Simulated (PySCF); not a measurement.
CF₃I, charge +1, doublet, at a GFN2-xTB geometry (a state made from the parent by changing its charge; the spin is typed, not shown lowest) (core potentials on I); PBE/def2-SVP (PySCF).

Here is a job for PySCF.
```python
from pyscf import gto, scf, dft

mol = gto.M(
    atom='''
F    -1.79775199    1.18889649   -0.24030352
C    -1.51379715   -0.03285996   -0.03914968
F    -1.79645323   -0.48453101    1.11405492
F    -1.73419829   -0.82002900   -1.01155405
I     1.07619650    0.02336097    0.02783249
''',
    basis='def2-svp',
    ecp={'I': 'def2-svp'},
    charge=1,
    spin=1,
    verbose=4,
)

mf = dft.UKS(mol)
mf.xc = 'pbe'
mf.kernel()
```

**Question.** What does PySCF print? Leave out banner, timings and long lists.

**Answer.** 
```
PySCF version 2.14.0

[INPUT] verbose = 4
[INPUT] num. atoms = 5
[INPUT] num. electrons = 57
[INPUT] charge = 1
[INPUT] spin (= nelec alpha-beta = 2S) = 1
[INPUT] symmetry False subgroup None
[INPUT] Mole.unit = angstrom
[INPUT] Symbol           X                Y                Z      unit          X                Y                Z       unit  Magmom
[INPUT]  1 F     -1.797751990000   1.188896490000  -0.240303520000 AA   -3.397258900992   2.246688756557  -0.454107839569 Bohr   0.0
[INPUT]  2 C     -1.513797150000  -0.032859960000  -0.039149680000 AA   -2.860662021647  -0.062096324864  -0.073982173064 Bohr   0.0
[INPUT]  3 F     -1.796453230000  -0.484531010000   1.114054920000 AA   -3.394804600290  -0.915630907759   2.105258686524 Bohr   0.0
[INPUT]  4 F     -1.734198290000  -0.820029000000  -1.011554050000 AA   -3.277159813789  -1.549630224201  -1.911560114695 Bohr   0.0
[INPUT]  5 I      1.076196500000   0.023360970000   0.027832490000 AA    2.033716641215   0.044145835304   0.052595783465 Bohr   0.0

nuclear repulsion = 272.591480261444
number of shells = 34
number of NR pGTOs = 157
number of NR cGTOs = 82
basis = def2-svp
ecp = {'I': 'def2-svp'}

******** <class 'pyscf.dft.uks.UKS'> ********
method = UKS
initial guess = minao
damping factor = 0
level_shift factor = 0
DIIS = <class 'pyscf.scf.diis.CDIIS'>
diis_start_cycle = 1
diis_space = 8
diis_damp = 0
SCF conv_tol = 1e-09
SCF conv_tol_grad = None
SCF max_cycles = 50
direct_scf = True
direct_scf_tol = 1e-13
number electrons alpha = 29  beta = 28
XC library pyscf.dft.libxc version 7.1.2
    S. Lehtola, C. Steigemann, M. J. T. Oliveira, and M. A. L. Marques,  SoftwareX 7, 1–5 (2018)
XC functionals = pbe
    J. P. Perdew, K. Burke, and M. Ernzerhof,  Phys. Rev. Lett. 77, 3865 (1996)
    J. P. Perdew, K. Burke, and M. Ernzerhof,  Phys. Rev. Lett. 78, 1396 (1997)
    J. P. Perdew, K. Burke, and M. Ernzerhof,  Phys. Rev. Lett. 77, 3865 (1996)
    J. P. Perdew, K. Burke, and M. Ernzerhof,  Phys. Rev. Lett. 78, 1396 (1997)
radial grids:
    Treutler-Ahlrichs [JCP 102, 346 (1995); DOI:10.1063/1.469408] (M4) radial grids

becke partition: Becke, JCP 88, 2547 (1988); DOI:10.1063/1.454033
pruning grids: <function nwchem_prune>
grids dens level: 3
symmetrized grids: False
atomic radii adjust function: <function treutler_atomic_radii_adjust>
small_rho_cutoff = 0
Set gradient conv threshold to 3.16228e-05
tot grids = 78864
init E= -604.58017877503

cycle= 1 E= -632.042331961724  delta_E= -27.5  |g|= 2.35  |ddm|= 6.25

cycle= 2 E= -617.989308751134  delta_E= 14.1  |g|= 4.07  |ddm|= 7.47
cycle= 3 E= -633.143629911944  delta_E= -15.2  |g|= 1.34  |ddm|= 6.06

cycle= 4 E= -634.282777674823  delta_E= -1.14  |g|= 0.437  |ddm|= 1.84
cycle= 5 E= -634.285778068177  delta_E= -0.003  |g|= 0.47  |ddm|= 1.35
cycle= 6 E= -634.356323190289  delta_E= -0.0705  |g|= 0.102  |ddm|= 1.22
cycle= 7 E= -634.359272183922  delta_E= -0.00295  |g|= 0.0589  |ddm|= 1.18
cycle= 8 E= -634.360710791804  delta_E= -0.00144  |g|= 0.0346  |ddm|= 1.17

cycle= 9 E= -634.360319790432  delta_E= 0.000391  |g|= 0.0406  |ddm|= 1.17

cycle= 10 E= -634.360571856065  delta_E= -0.000252  |g|= 0.0368  |ddm|= 0.303

cycle= 11 E= -634.360673013519  delta_E= -0.000101  |g|= 0.0352  |ddm|= 0.771

cycle= 12 E= -634.360763598289  delta_E= -9.06e-05  |g|= 0.0336  |ddm|= 0.731

cycle= 13 E= -634.360591205602  delta_E= 0.000172  |g|= 0.0364  |ddm|= 1.13

cycle= 14 E= -634.360647640132  delta_E= -5.64e-05  |g|= 0.0355  |ddm|= 0.00804

cycle= 15 E= -634.36072303681  delta_E= -7.54e-05  |g|= 0.0343  |ddm|= 0.0329

cycle= 16 E= -634.36072385543  delta_E= -8.19e-07  |g|= 0.0343  |ddm|= 1.16

cycle= 17 E= -634.360589014923  delta_E= 0.000135  |g|= 0.0364  |ddm|= 0.169

cycle= 18 E= -634.36065538421  delta_E= -6.64e-05  |g|= 0.0354  |ddm|= 0.273

cycle= 19 E= -634.360490444137  delta_E= 0.000165  |g|= 0.038  |ddm|= 0.207

cycle= 20 E= -634.360306364877  delta_E= 0.000184  |g|= 0.0406  |ddm|= 0.0089

cycle= 21 E= -634.360813138298  delta_E= -0.000507  |g|= 0.0327  |ddm|= 1.04

cycle= 22 E= -634.360021814905  delta_E= 0.000791  |g|= 0.0444  |ddm|= 0.491

cycle= 23 E= -634.359008390298  delta_E= 0.00101  |g|= 0.0558  |ddm|= 0.0241

cycle= 24 E= -634.360613719962  delta_E= -0.00161  |g|= 0.036  |ddm|= 0.0403

cycle= 25 E= -634.359671930938  delta_E= 0.000942  |g|= 0.0486  |ddm|= 1.17

cycle= 26 E= -634.35842449427  delta_E= 0.00125  |g|= 0.0614  |ddm|= 0.0281

cycle= 27 E= -634.357623628973  delta_E= 0.000801  |g|= 0.0684  |ddm|= 0.014

cycle= 28 E= -634.355542944483  delta_E= 0.00208  |g|= 0.0839  |ddm|= 0.0313

cycle= 29 E= -634.357820767615  delta_E= -0.00228  |g|= 0.0668  |ddm|= 0.0355

cycle= 30 E= -634.357241376815  delta_E= 0.000579  |g|= 0.0715  |ddm|= 0.0105

cycle= 31 E= -634.359105807975  delta_E= -0.00186  |g|= 0.0548  |ddm|= 0.074

cycle= 32 E= -634.359651345097  delta_E= -0.000546  |g|= 0.0488  |ddm|= 1.17

cycle= 33 E= -634.359286126981  delta_E= 0.000365  |g|= 0.0529  |ddm|= 0.0257

cycle= 34 E= -634.359163614572  delta_E= 0.000123  |g|= 0.0542  |ddm|= 0.0778

cycle= 35 E= -634.359880379278  delta_E= -0.000717  |g|= 0.0462  |ddm|= 0.0308

cycle= 36 E= -634.360434060945  delta_E= -0.000554  |g|= 0.0388  |ddm|= 1.17

cycle= 37 E= -634.360357424611  delta_E= 7.66e-05  |g|= 0.0399  |ddm|= 1.17

cycle= 38 E= -634.360582347835  delta_E= -0.000225  |g|= 0.0366  |ddm|= 0.521

cycle= 39 E= -634.360522521018  delta_E= 5.98e-05  |g|= 0.0376  |ddm|= 0.546

cycle= 40 E= -634.35991384245  delta_E= 0.000609  |g|= 0.0457  |ddm|= 0.667

cycle= 41 E= -634.360100333147  delta_E= -0.000186  |g|= 0.0434  |ddm|= 0.0694

cycle= 42 E= -634.360712219368  delta_E= -0.000612  |g|= 0.0344  |ddm|= 0.0817

cycle= 43 E= -634.360775143515  delta_E= -6.29e-05  |g|= 0.0334  |ddm|= 1.16

cycle= 44 E= -634.360597867077  delta_E= 0.000177  |g|= 0.0363  |ddm|= 0.169

cycle= 45 E= -634.360759496176  delta_E= -0.000162  |g|= 0.0336  |ddm|= 0.212

cycle= 46 E= -634.360859824159  delta_E= -0.0001  |g|= 0.0319  |ddm|= 0.914

cycle= 47 E= -634.360687310522  delta_E= 0.000173  |g|= 0.0348  |ddm|= 0.885

cycle= 48 E= -634.360783464251  delta_E= -9.62e-05  |g|= 0.0333  |ddm|= 0.171

cycle= 49 E= -634.360828046819  delta_E= -4.46e-05  |g|= 0.0324  |ddm|= 0.056

cycle= 50 E= -634.360767326  delta_E= 6.07e-05  |g|= 0.0335  |ddm|= 1.02
SCF not converged.
SCF energy = -634.360767326 after 50 cycles  <S^2> = 0.75319019  2S+1 = 2.0031877
```

Convergence was not reached.
